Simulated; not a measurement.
Relaxation path of [Al(Me)2(NH3)]+ (intended: bonds 2 Al–C, 1 Al–N, 6 C–H, 3 H–N) (positions of C6 and N10 exchanged). Calculation: PBE0/def2-TZVP, restricted.

```xyz
13

Al     0.0071     0.4275     0.1193
C      1.4872     1.0650    -1.0017
H      2.4023     0.4772    -0.8536
H      1.7416     2.1089    -0.7874
H      1.2460     1.0154    -2.0726
C     -0.0311    -1.5830    -0.4067
H     -2.1406    -0.2871     1.3745
H     -2.0502     1.4716     1.2794
H     -1.0755     0.6158     2.4574
N     -1.4516     0.5672     1.4268
H     -0.6699    -1.7544    -1.1870
H     -0.3472    -2.1872     0.3567
H      0.8818    -1.9370    -0.7050
```
Charge +1, spin multiplicity 1.

Energy above the end point at the optimiser's evaluations (trial steps that it rejected included):

(evaluation, kcal/mol): (1, 41.05); (3, 5.33); (5, 1.13); (7, 0.29); (9, 0.25); (12, 0.17); (14, 0.36); (16, 0.13); (18, 0.09); (20, 0.08); (22, 0.05); (24, 0.29); (26, 0.04); (28, 0.02); (30, 0.12); (33, 0.01); (35, 0.00); (37, 0.00); (39, 0.00); (41, 0.00)

Distances along the way (Å):

```json
[
 {"evaluation": "1", "C6–H7": "3.05", "C6–H8": "4.03", "C6–H9": "3.76", "N10–H11": "3.58"},
 {"evaluation": "9", "C6–H7": "3.18", "C6–H8": "3.99", "C6–H9": "3.74", "N10–H11": "3.51"},
 {"evaluation": "17", "C6–H7": "3.18", "C6–H8": "3.98", "C6–H9": "3.76", "N10–H11": "3.44"},
 {"evaluation": "25", "C6–H7": "3.18", "C6–H8": "3.99", "C6–H9": "3.75", "N10–H11": "3.42"},
 {"evaluation": "33", "C6–H7": "3.19", "C6–H8": "4.00", "C6–H9": "3.73", "N10–H11": "3.42"},
 {"evaluation": "41", "C6–H7": "3.19", "C6–H8": "4.01", "C6–H9": "3.71", "N10–H11": "3.43"}
]
```

Outcome: it is the intended molecule with like atoms exchanged; minimum (C1).
